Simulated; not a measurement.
The multiplicity is imposed and other spin states were not computed.

Species: [Zn(F)(NH2)] (charge 0, multiplicity 1).

### Question
Give a relaxed geometry from PBE-D3(BJ)/def2-SVP.

### Answer
This is not unique; one that fits is the end point of this relaxation, one of several conformers.
Cartesian coordinates (Å) in one orientation:
```xyz
5

Zn     0.051     0.055     0.057
F      1.188    -0.122    -1.261
N     -0.969     0.214     1.563
H     -1.713    -0.498     1.599
H     -1.460     1.119     1.600
```
